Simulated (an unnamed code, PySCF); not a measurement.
AlF, SMILES [F][Al] (connectivity only; charge and spin as stated), neutral, multiplicity 1.

Geometry: PBE0-D3(BJ)/def2-TZVPD.

Two levels are set side by side: PBE/def2-TZVPD (unnamed code) and EOM-CCSD/aug-cc-pVDZ (PySCF). PBE by ΔSCF, the other level by its IP root; same geometry, the bases differ. Differences are taken from unrounded values.

```json
[
 {"quantity": "vertical ionisation energy (eV)", "EOM-CCSD": "9.65", "PBE": "9.62", "PBE minus EOM-CCSD": "-0.03"}
]
```

Here PBE gives about what the other level gives.
